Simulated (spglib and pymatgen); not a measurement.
```yaml
crystal:
  lattice:
    - [7.56391, 0.00000, 0.00000]
    - [-3.78195, 6.55054, 0.00000]
    - [0.00000, 0.00000, 4.63393]
  atoms:
    - { symbol: La, position: [0.00000, 0.57772, 0.00000] }
    - { symbol: La, position: [0.57772, 0.00000, 0.00000] }
    - { symbol: La, position: [0.42228, 0.42228, 0.00000] }
    - { symbol: Mg, position: [0.00000, 0.24241, 0.50000] }
    - { symbol: Mg, position: [0.24241, 0.00000, 0.50000] }
    - { symbol: Mg, position: [0.75759, 0.75759, 0.50000] }
    - { symbol: Ga, position: [0.33333, 0.66667, 0.50000] }
    - { symbol: Ga, position: [0.66667, 0.33333, 0.50000] }
    - { symbol: Ga, position: [0.00000, 0.00000, 0.00000] }
```

Task: Give the reciprocal lattice vectors (with 2π) and the volume of the Brillouin zone.

Result: rows in 1/Å:
```
0.8307  0.4796  0.0000
0.0000  0.9592  0.0000
0.0000  0.0000  1.3559
```

Zone volume 1.080 Å⁻³.

Task: Reduce the Γ-centred 7×7×10 Monkhorst–Pack mesh by symmetry and time reversal: how many points are left?

Result: 48 of 490.

Task: Which high-symmetry points and path would a band plot use?

Result: Several could match; the one computed here: the path of Hinuma et al. (seekpath, lattice type hP2): Γ–M, M–K, K–Γ, Γ–A, A–L, L–H, H–A, L–M, H–K.

| point | k1 | k2 | k3 |
|---|---|---|---|
| Γ | 0.0000 | 0.0000 | 0.0000 |
| M | 0.5000 | 0.0000 | 0.0000 |
| K | 0.3333 | 0.3333 | 0.0000 |
| A | 0.0000 | 0.0000 | 0.5000 |
| L | 0.5000 | 0.0000 | 0.5000 |
| H | 0.3333 | 0.3333 | 0.5000 |

Coordinates from mp-21509 of the Materials Project (computed, not measured). By spglib and pymatgen, symprec 0.01 Å.
